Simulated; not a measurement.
DFT, PBE, plane waves, the program's default PAW files: TiSi2, atoms displaced (from the phase in space group 63, mp-1077503) (Si4Ti2), 6 atoms. Basis and mesh were picked for this test and aren't claimed converged.

| Property | Value |
|---|---|
| cell | 6.99, 6.99, 3.57 Å; 90, 90, 150.7° |
| distance to the nearest atom | 2.36 to 2.50 Å |
| task | single point |
| k mesh | 6×6×6 |
| hamiltonian.xc | pbe |
| kind of files | paw |
| scf.occupations.method | fermi_dirac |
| scf.occupations.width | 0.05 eV |
| output.forces | true |
| binding of workers (--pin) | off |
| k-point pools (--kpoint-pools) | 1 |
| memory maximum (--max-ram) | 8GiB |
| accuracy | medium (default) |
| basis.precision | auto (default) |
| basis.xc_grid | 2 (default) |
| scf.mixing.algorithm | auto (default) |
| scf.mixing.preconditioner | auto (default) |
| scf.convergence.dr2_threshold | 1e-07 (default) |
| scf.lower_state_search | light (default) |
| k-points after symmetry | 112 |
| bands at the start | 26 |
| electrons | 40 |
| plane waves at Γ | 1669 |
| cutoff (eV) | 420 |
| FFT grid | 48×48×24 |
| symmetry operations | 1 |

One run each.

All on 4 threads. Base settings, kept where nothing else is said: scf.eigensolver.kind = auto (default), scf.eigensolver.mixed_precision = false (default), scf.eigensolver.cushion = auto (default), scf.eigensolver.full_accuracy = false (default), scf.algorithm = auto (default) (scf.eigensolver.max_subspace_factor, scf.eigensolver.real_solve not set). The settings tried:
- scf.algorithm = density_mixing
- scf.eigensolver.kind = davidson, scf.eigensolver.mixed_precision = true
- scf.eigensolver.mixed_precision = true
- scf.eigensolver.kind = davidson
- scf.eigensolver.kind = davidson, scf.eigensolver.max_subspace_factor = 2
- scf.eigensolver.kind = davidson, scf.eigensolver.max_subspace_factor = 6
- scf.eigensolver.real_solve = false
- scf.eigensolver.full_accuracy = true
- scf.eigensolver.kind = davidson, scf.eigensolver.cushion = true
- scf.algorithm = direct_min
- the base settings

Question: Predict which of these converge in the fewest applications of H to a band.

Answer: Fewest applications of H to a band, with those close behind: scf.eigensolver.real_solve = false (40430); the base settings (40501); scf.algorithm = density_mixing (40501). Most among those that reach the base run's result: scf.algorithm = direct_min (196606). All converged.

```tsv
setting	applications of H to a band	SCF iterations (all cycles of the run, searches included)	end
scf.eigensolver.real_solve = false	40430	6	converged
the base settings	40501	6	converged
scf.algorithm = density_mixing	40501	6	converged
scf.eigensolver.kind = davidson, scf.eigensolver.mixed_precision = true	69664	7	converged
scf.eigensolver.mixed_precision = true	69664	7	converged
scf.eigensolver.kind = davidson	69776	7	converged
scf.eigensolver.kind = davidson, scf.eigensolver.cushion = true	71777	7	converged
scf.eigensolver.kind = davidson, scf.eigensolver.max_subspace_factor = 6	74268	8	converged
scf.eigensolver.kind = davidson, scf.eigensolver.max_subspace_factor = 2	91390	9	converged
scf.eigensolver.full_accuracy = true	96764	6	converged
scf.algorithm = direct_min	196606	8	converged
```

An iteration's cost differs between solvers, so these counts don't give the time.

Keys are those of the program.
